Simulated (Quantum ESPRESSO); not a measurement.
```cif
data_ClNSr2
_chemical_formula_sum 'N1 Cl1 Sr2'
_space_group_name_H-M_alt 'P 1'
_space_group_IT_number 1
_cell_length_a 7.20852
_cell_length_b 7.20852
_cell_length_c 7.20852
_cell_angle_alpha 30.466
_cell_angle_beta 30.466
_cell_angle_gamma 30.466
loop_
_space_group_symop_operation_xyz
  'x, y, z'
loop_
_atom_site_label
_atom_site_type_symbol
_atom_site_fract_x
_atom_site_fract_y
_atom_site_fract_z
_atom_site_occupancy
N1 N 0.50000 0.50000 0.50000 1
Cl1 Cl 0.00000 0.00000 0.00000 1
Sr1 Sr 0.76880 0.76880 0.76880 1
Sr2 Sr 0.23120 0.23120 0.23120 1
```

The PBEsol cell relaxed from Materials Project entry mp-23033 was given an isotropic strain of -1.5 % on all lattice vectors, and the atoms were relaxed again.

What does PBEsol (pw.x of Quantum ESPRESSO, ONCV potentials, without SOC) give for the electronic structure near the Fermi level?

The PBEsol gap is direct, 1.67 eV at F. Another valence extremum on the path lies within 0.02 eV, too close to call.
